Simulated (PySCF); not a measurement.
Gas-phase reaction: InH₃ + 2 C₃H₃ (propargyl) = In(CH₃)₃ + 3 C

Energies from PySCF, thermal terms from the rigid-rotor harmonic-oscillator model, ideal gas at 1 bar. † marks an energy on the PBE0/def2-TZVP geometry and frequencies; other levels use their own. MP2 freezes the core. Open shells (unrestricted): C₃H₃ (propargyl) (multiplicity 2), C (multiplicity 3); the rest are closed-shell singlets. Spin-orbit splitting is ignored; it lowers the true energy and changes the entropy of C. In: scalar-relativistic def2 core potential, no spin-orbit coupling. InH₃: computed as isolated molecules; such fragments, hydroxides, amides, oligomers or adducts are transient or little studied in the gas. MP2 isn't extrapolated to the basis-set limit. Warning, spin contamination: C₃H₃ (propargyl) (HF/def2-TZVP†, MP2/def2-SVP†).

PBE0/def2-TZVP gives ΔH°(298 K) = 1383 kJ.

Question: What do PBE/def2-TZVP†, MP2/def2-SVP†, HF/def2-TZVP† give?

Answer: PBE/def2-TZVP†: 1462 kJ; MP2/def2-SVP†: 1263 kJ; HF/def2-TZVP†: 953 kJ. For scale, ΔH°(298 K) is 1383 kJ at this level, 1334 kJ at ωB97M-V/def2-TZVP†, and runs from 953 to 1623 kJ over the 15 levels computed († marks an energy on the PBE0/def2-TZVP geometry).
